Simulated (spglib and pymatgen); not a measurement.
Total pair distribution g(r) of the ideal crystal, all pairs weighted alike, broadened by a Gaussian of σ = 0.08 Å:

(r (Å), g(r)): (1.8, 0.00); (1.9, 0.04); (2.0, 0.49); (2.1, 1.60); (2.2, 2.70); (2.3, 2.56); (2.4, 1.14); (2.5, 1.30); (2.6, 1.65); (2.7, 1.21); (2.8, 1.05); (2.9, 1.14); (3.0, 0.89); (3.1, 0.37); (3.2, 0.40); (3.3, 0.62); (3.4, 0.40); (3.5, 0.34); (3.6, 0.69); (3.7, 1.16); (3.8, 1.63); (3.9, 1.57); (4.0, 1.32); (4.1, 1.46); (4.2, 2.06); (4.3, 1.87); (4.4, 1.24); (4.5, 0.88); (4.6, 0.59); (4.7, 0.93); (4.8, 1.05); (4.9, 0.78); (5.0, 0.85); (5.1, 0.90); (5.2, 0.71); (5.3, 0.49); (5.4, 0.54); (5.5, 0.63); (5.6, 0.96); (5.7, 1.18); (5.8, 1.31); (5.9, 1.07); (6.0, 0.81)

Q: Which structure gives this pair distribution?
A. Mn(IO3)2, P2₁ (No. 4), a = 5.6094 Å, b = 5.0306 Å, c = 9.6677 Å, α = γ = 90.00°, β = 90.26°
B. Bi5IO7, C2/m (No. 12), a = 18.5912 Å, b = 4.2281 Å, c = 13.2340 Å, α = γ = 90.00°, β = 106.62°
C. Bi2WO6, Aea2 (No. 41), a = 5.4871 Å, b = 16.5525 Å, c = 5.4934 Å, α = β = γ = 90.00°
D. NaIO3, Pnma (No. 62), a = 6.3727 Å, b = 8.0074 Å, c = 5.7129 Å, α = β = γ = 90.00°

A: B, Bi5IO7, C2/m (No. 12), a = 18.5912 Å, b = 4.2281 Å, c = 13.2340 Å, α = γ = 90.00°, β = 106.62°

Other candidates: Mn(IO3)2, DFT-relaxed, Materials Project mp-554980; NaIO3, DFT-relaxed, Materials Project mp-22989; Bi2WO6, DFT-relaxed, Materials Project mp-23329.

The structure is the DFT-relaxed one (GGA, GGA+U or r2SCAN) of Materials Project entry mp-540977. (spglib and pymatgen; tolerance 0.01 Å.)
